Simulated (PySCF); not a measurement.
H4Si2, charge -1, doublet, at the geometry of the source list (a state made from the parent by changing its charge; the spin is typed, not shown lowest) (in this run its highest filled SCF level lies above zero, so its values depend strongly on the basis, on diffuse functions most of all), with bond 5-2 at 1.3 times its length; B3LYP/3-21G in PySCF.

PySCF was given this input:
```python
from pyscf import gto, scf, dft

mol = gto.M(
    atom='''
Si   -1.08440000   -0.03840000   -0.00870000
Si    1.08440000    0.03840000    0.00870000
H    -1.95470000    1.12440000   -0.08410000
H    -1.87120000   -1.26040000    0.04670000
H     2.21579000   -1.47324000    0.10659000
H     1.87120000    1.26040000   -0.04670000
''',
    basis='3-21g',
    charge=-1,
    spin=1,
    verbose=4,
)

mf = dft.UKS(mol)
mf.xc = 'b3lyp'
mf.kernel()
mf.analyze()
```

Problem. What does PySCF print? Leave out banner, timings and long lists.

Solution. 
```
PySCF version 2.14.0

[INPUT] verbose = 4
[INPUT] num. atoms = 6
[INPUT] num. electrons = 33
[INPUT] charge = -1
[INPUT] spin (= nelec alpha-beta = 2S) = 1
[INPUT] symmetry False subgroup None
[INPUT] Mole.unit = angstrom
[INPUT] Symbol           X                Y                Z      unit          X                Y                Z       unit  Magmom
[...]
nuclear repulsion = 76.8384239898517
number of shells = 22
number of NR pGTOs = 66
number of NR cGTOs = 34
basis = 3-21g
ecp = {}

******** <class 'pyscf.dft.uks.UKS'> ********
method = UKS
initial guess = minao
damping factor = 0
level_shift factor = 0
DIIS = <class 'pyscf.scf.diis.CDIIS'>
diis_start_cycle = 1
diis_space = 8
diis_damp = 0
SCF conv_tol = 1e-09
SCF conv_tol_grad = None
SCF max_cycles = 50
direct_scf = True
direct_scf_tol = 1e-13
number electrons alpha = 17  beta = 16
XC library pyscf.dft.libxc version 7.1.2
    S. Lehtola, C. Steigemann, M. J. T. Oliveira, and M. A. L. Marques,  SoftwareX 7, 1–5 (2018)
XC functionals = b3lyp
    P. J. Stephens, F. J. Devlin, C. F. Chabalowski, and M. J. Frisch,  J. Phys. Chem. 98, 11623 (1994)
radial grids:
    Treutler-Ahlrichs [JCP 102, 346 (1995); DOI:10.1063/1.469408] (M4) radial grids

becke partition: Becke, JCP 88, 2547 (1988); DOI:10.1063/1.454033
pruning grids: <function nwchem_prune>
grids dens level: 3
symmetrized grids: False
atomic radii adjust function: <function treutler_atomic_radii_adjust>
small_rho_cutoff = 0
Set gradient conv threshold to 3.16228e-05
tot grids = 77592
init E= -577.734280698542

cycle= 1 E= -578.222798305507  delta_E= -0.489  |g|= 0.112  |ddm|= 1.67
cycle= 2 E= -578.226849354419  delta_E= -0.00405  |g|= 0.0995  |ddm|= 0.409
cycle= 3 E= -578.23620722459  delta_E= -0.00936  |g|= 0.00718  |ddm|= 0.188
cycle= 4 E= -578.236272846528  delta_E= -6.56e-05  |g|= 0.00212  |ddm|= 0.0186
cycle= 5 E= -578.236280997718  delta_E= -8.15e-06  |g|= 0.000971  |ddm|= 0.00639
cycle= 6 E= -578.23628355929  delta_E= -2.56e-06  |g|= 0.00039  |ddm|= 0.00366
cycle= 7 E= -578.236283962555  delta_E= -4.03e-07  |g|= 0.000253  |ddm|= 0.00163
cycle= 8 E= -578.236284060355  delta_E= -9.78e-08  |g|= 8.03e-05  |ddm|= 0.000682
cycle= 9 E= -578.236284079164  delta_E= -1.88e-08  |g|= 2.14e-05  |ddm|= 0.000343
cycle= 10 E= -578.236284080832  delta_E= -1.67e-09  |g|= 2.74e-06  |ddm|= 0.000131
cycle= 11 E= -578.236284080846  delta_E= -1.33e-11  |g|= 8.05e-07  |ddm|= 1.23e-05
Extra cycle  E= -578.236284080847  delta_E= -9.09e-13  |g|= 6.59e-07  |ddm|= 3.91e-06
converged SCF energy = -578.236284080847  <S^2> = 0.75290121  2S+1 = 2.0028991
**** SCF Summaries ****
Total Energy =                        -578.236284080846531
Nuclear Repulsion Energy =              76.838423989851748
One-electron Energy =                 -960.760978584385157
Two-electron Energy =                  305.686270513686793
Two-electron Coulomb Energy =          349.051911630310656
DFT Exchange-Correlation Energy =      -43.365641116623863
**** MO energy ****
                             alpha | beta                alpha | beta
[...]
To work with the spin densities directly, `use mulliken_meta_spin()` only printing them here.

 ** Mulliken spin pop alpha/beta on meta-lowdin orthogonal AOs **
 ** Mulliken Spin Density (per AO)  **
spin_pop of  0 Si 1s       -0.00000
spin_pop of  0 Si 2s       -0.00000
spin_pop of  0 Si 3s        0.01838
spin_pop of  0 Si 4s       -0.00029
spin_pop of  0 Si 2px      -0.00000
spin_pop of  0 Si 2py      -0.00000
spin_pop of  0 Si 2pz       0.00002
spin_pop of  0 Si 3px       0.00232
spin_pop of  0 Si 3py       0.01166
spin_pop of  0 Si 3pz       0.47699
spin_pop of  0 Si 4px      -0.00012
spin_pop of  0 Si 4py      -0.00001
spin_pop of  0 Si 4pz       0.01404
spin_pop of  1 Si 1s       -0.00000
spin_pop of  1 Si 2s       -0.00000
spin_pop of  1 Si 3s        0.02351
spin_pop of  1 Si 4s        0.00011
spin_pop of  1 Si 2px      -0.00000
spin_pop of  1 Si 2py       0.00000
spin_pop of  1 Si 2pz       0.00002
spin_pop of  1 Si 3px       0.00708
spin_pop of  1 Si 3py       0.01920
spin_pop of  1 Si 3pz       0.49246
spin_pop of  1 Si 4px      -0.00006
spin_pop of  1 Si 4py      -0.00002
spin_pop of  1 Si 4pz       0.01339
spin_pop of  2 H 1s       -0.01503
spin_pop of  2 H 2s        0.00014
spin_pop of  3 H 1s       -0.01579
spin_pop of  3 H 2s        0.00014
spin_pop of  4 H 1s       -0.03212
spin_pop of  4 H 2s       -0.00010
spin_pop of  5 H 1s       -0.01604
spin_pop of  5 H 2s        0.00015
 ** Mulliken Spin Density (per atom)  **
spin density of  0 Si =      0.52299
spin density of  1 Si =      0.55567
spin density of  2 H =     -0.01488
spin density of  3 H =     -0.01565
spin density of  4 H =     -0.03223
spin density of  5 H =     -0.01590
 ** Mulliken pop alpha/beta on meta-lowdin orthogonal AOs **
 ** Mulliken pop       alpha | beta **
[...]
In total            17.00000 | 16.00000
 ** Mulliken atomic charges   ( Nelec_alpha | Nelec_beta ) **
charge of  0Si =     -0.34384  (     7.43341      6.91043 )
charge of  1Si =     -0.35129  (     7.45348      6.89781 )
charge of  2H =     -0.07120  (     0.52816      0.54304 )
charge of  3H =     -0.07114  (     0.52775      0.54340 )
charge of  4H =     -0.09553  (     0.53165      0.56388 )
charge of  5H =     -0.06699  (     0.52555      0.54144 )

WARN: System has nonzero charge -1; the dipole moment is origin-dependent.
Location of origin: [0. 0. 0.]

Dipole moment(X, Y, Z, Debye): -0.58012,  0.68748, -0.04193
```
